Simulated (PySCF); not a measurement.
Gas-phase reaction: SnH3F + 2 H ⇌ SnH4 + HF

Computed with PySCF and rigid-rotor harmonic-oscillator thermochemistry at 1 bar. † marks an energy on the PBE0/def2-TZVP geometry and frequencies. MP2 and CCSD(T) freeze the core. Open shells (unrestricted): H (multiplicity 2); the rest are closed-shell singlets. Sn: scalar-relativistic def2 core potential, no spin-orbit coupling. SnH3F: computed as isolated molecules; such fragments, hydroxides, amides, oligomers or adducts are transient or little studied in the gas. MP2 isn't extrapolated to the basis-set limit; its ΔH°(298 K) is -347.8 kJ in def2-SVP and -373.8 kJ in def2-TZVPP. CCSD(T) isn't extrapolated to the basis-set limit; its ΔH°(298 K) is -376.4 kJ in def2-SVP and -397.9 kJ in def2-TZVPP. The harmonic model lacks anharmonicity and excited electronic states, which grow with temperature; levels with a mode under 35 cm⁻¹ are left out.

```csv
level,"ΔE electronic, kJ","ΔH°(298 K), kJ","ΔS°(298 K), J/K","ΔG°(1800 K), kJ"
CCSD(T)/def2-TZVPP†,-428,-398,-92,-200
M06-2X/def2-TZVP†,-393,-362,-92,-165
MP2/def2-SVP†,-378,-348,-92,-150
PBE/def2-TZVP†,-397,-367,-92,-169
PBE0/def2-QZVP†,-409,-378,-92,-181
```
ΔH° is lowest at CCSD(T)/def2-TZVPP† and highest at MP2/def2-SVP†. No reference value is set beside these.
